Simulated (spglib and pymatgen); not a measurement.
This cell was written in a non-standard basis with a shifted origin.

```
CELL_PARAMETERS angstrom
     -5.03858     1.05462    -5.36283
     -3.94592     9.74470    -4.68049
     -0.44930     5.35671    -8.82860
ATOMIC_POSITIONS crystal
  O  0.53447 0.39714 0.87436
  O  0.90370 0.16474 0.34223
  O  0.49679 0.00273 0.12358
  O  0.91190 0.66474 0.34223
  O  0.75207 0.89714 0.87436
  O  0.89491 0.19907 0.66296
  O  0.84379 0.42611 0.93654
  O  0.42868 0.76410 0.71789
  O  0.44567 0.22977 0.39716
  O  0.08013 0.50273 0.12358
  O  0.13001 0.72977 0.39716
  O  0.21057 0.69907 0.66296
  O  0.26045 0.92611 0.93654
  O  0.80611 0.03170 0.18576
  O  0.58851 0.53170 0.18576
  O  0.43688 0.26410 0.71789
  Pb 0.30655 0.11788 0.34232
  Pb 0.03403 0.31096 0.71780
  Pb 0.60259 0.61788 0.34232
  Pb 0.73799 0.81096 0.71780
  Se 0.63933 0.09621 0.84353
  Se 0.31073 0.59621 0.84353
  Se 0.70125 0.33263 0.21659
  Se 0.02985 0.83263 0.21659
```

Task: Reduce this cell to its standard setting and name the space group.

Result: Monoclinic, point group 2/m, Pearson symbol mP24; the primitive cell holds 24 atoms. Sites, in one of the equivalent choices of origin:

Space group P2₁/c (No. 14); a = 6.9776 Å, b = 7.4337 Å, c = 8.7850 Å, α = γ = 90.00°, β = 127.29°

| atom | site | symmetry | x | y | z |
|---|---|---|---|---|---|
| Pb | 4e | 1 | 0.1877 | 0.6480 | 0.2843 |
| Se | 4e | 1 | 0.3135 | 0.1643 | 0.1953 |
| O | 4e | 1 | 0.5935 | 0.2083 | 0.3818 |
| O | 4e | 1 | 0.3443 | 0.1088 | 0.0270 |
| O | 4e | 1 | 0.1878 | 0.0041 | 0.2375 |
| O | 4e | 1 | 0.1329 | 0.3422 | 0.1176 |

Structure: Materials Project mp-22342, relaxed with DFT. Worked out with spglib and pymatgen to 0.01 Å.
